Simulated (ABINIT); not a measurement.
Input and output of a self-consistent single point for CdS (R3m, 2 atoms in the cell) (ABINIT).

Method: PBE, PAW (JTH v2.0 PBE PAW) (plane waves; ABINIT).

The change in words: lattice scaled by 0.98; ngkpt: 4 4 4 → 14 14 14. Reference geometry:
```
CdS
1.0
    0.00000     2.89545     2.89545
    2.89545     0.00000     2.89545
    2.89545     2.89545     0.00000
Cd S
1 1
Direct
  0.00498   0.00498   0.00498
  0.25000   0.25000   0.25000
```

Reference input (self-consistent single point, DFT, PBE, plane waves, PAW (JTH v2.0 PBE PAW)): pseudos = [Cd.GGA_PBE-JTH.xml, S.GGA_PBE-JTH.xml]; ecut = 571 eV; pawecutdg = 1143 eV; pawxcdev = 0; occopt = 3; tsmear = 0.02 eV; ngkpt = 4 4 4; nshiftk = 1; shiftk = 0 0 0; potentials = JTH v2.0 PBE PAW; nband = 14; kptopt = 1. This run's input differs from it in these lines:

```diff
@@ -3,7 +3,7 @@
 pseudos "Cd.GGA_PBE-JTH.xml, S.GGA_PBE-JTH.xml"
-acell 7.7380215452 7.7380215452 7.7380215452
+acell 7.5832611143 7.5832611143 7.5832611143
 rprim
-         0.0000000000    0.7071067812    0.7071067812
+        -0.0000000000    0.7071067812    0.7071067812
          0.7071067812    0.0000000000    0.7071067812
-         0.7071067812    0.7071067812    0.0000000000
+         0.7071067812    0.7071067812   -0.0000000000
 natom 2
@@ -13,4 +13,4 @@
 xcart
-         0.0288676365    0.0288676365    0.0288676365
-         1.4477250000    1.4477250000    1.4477250000
+         0.0282902838    0.0282902838    0.0282902838
+         1.4187705000    1.4187705000    1.4187705000
       Angstrom
@@ -23,3 +23,3 @@
 kptopt 1
-ngkpt 4 4 4
+ngkpt 14 14 14
 nshiftk 1
```

The program printed (abridged):

```
--- !BeginCycle
solver: {iscf: 17, nstep: 80, nline: 4, wfoptalg: 10, }
tolerances: {tolvrs: 1.00E-11, }
...

     iter   Etot(hartree)      deltaE(h)  residm     nres2
 ETOT  1  -57.854598694952    -5.785E+01 1.917E-01 6.229E+00
 ETOT  2  -57.933612706655    -7.901E-02 4.008E-01 1.652E+03
 ETOT  3  -57.918304111830     1.531E-02 1.221E-01 8.037E-01
 ETOT  4  -57.917129676174     1.174E-03 2.706E-01 1.246E-01
 ETOT  5  -57.917108949344     2.073E-05 4.256E-02 2.687E-02
   [... 10 lines left out ...]
 ETOT 16  -57.917166890119    -7.357E-10 1.687E-02 3.126E-09
 ETOT 17  -57.917166890321    -2.029E-10 1.710E-02 3.074E-10
 ETOT 18  -57.917166890368    -4.681E-11 1.405E-02 4.262E-11
 ETOT 19  -57.917166890383    -1.424E-11 9.984E-03 7.676E-12
 At SCF step   19       nres2   =  7.68E-12 < tolvrs=  1.00E-11 =>converged.

 Cartesian components of stress tensor (hartree/bohr^3)
  sigma(1 1)= -3.23521379E-04  sigma(3 2)= -3.79702949E-05
  sigma(2 2)= -3.23521379E-04  sigma(3 1)= -3.79702949E-05
  sigma(3 3)= -3.23521379E-04  sigma(2 1)= -3.79702949E-05

 ----iterations are completed or convergence reached----

 reduced coordinates (array xred) for    2 atoms
       0.004985000027      0.004985000027      0.004985000027
       0.250000001086      0.250000001086      0.250000001086
 cartesian forces (eV/Angstrom) at end:
    1     -0.21458060109264    -0.21458060109264    -0.21458060109264
    2      0.21458060109264     0.21458060109264     0.21458060109264
 frms,max,avg= 2.1458060E-01 2.1458060E-01  -1.982E-06 -1.982E-06 -1.982E-06 e/A
   [... lines left out ...]
 Fermi (or HOMO) energy (hartree) =   0.18822   Average Vxc (hartree)=  -0.34205
 Fermi (or HOMO) energy (eV) =   5.12160   Average Vxc (eV)=  -9.30755
   [... lines left out ...]
'-kT*entropy'       :  5.59451918717831E-16
total_energy        : -5.79171676608764E+01
total_energy_eV     : -1.57600628130409E+03
...

-Cartesian components of stress tensor (GPa)         [Pressure=  9.5183E+00 GPa]
- sigma(1 1)= -9.51832600E+00  sigma(3 2)= -1.11712446E+00
- sigma(2 2)= -9.51832600E+00  sigma(3 1)= -1.11712446E+00
- sigma(3 3)= -9.51832600E+00  sigma(2 1)= -1.11712446E+00

 Calculation completed.
```

The run converged in 19 iterations. Against the reference run the free energy rises by 44.0 meV/atom, the pressure goes from 4.63 to 9.52 GPa, the largest force goes from 0.309 to 0.372 eV/Å and the gap on the mesh goes from 1.155 to 1.292 eV.

The starting cell has typed, rounded lattice constants, without a prior relaxation at this level. Its lattice was rescaled by up to half a per cent. One atom was moved a little off its site on purpose. For this run, on top of that: lattice scaled by 0.98. With a pressure of about 10 GPa the cell is away from its equilibrium volume at this level.

Cost on one core of a shared machine: roughly 4 min.
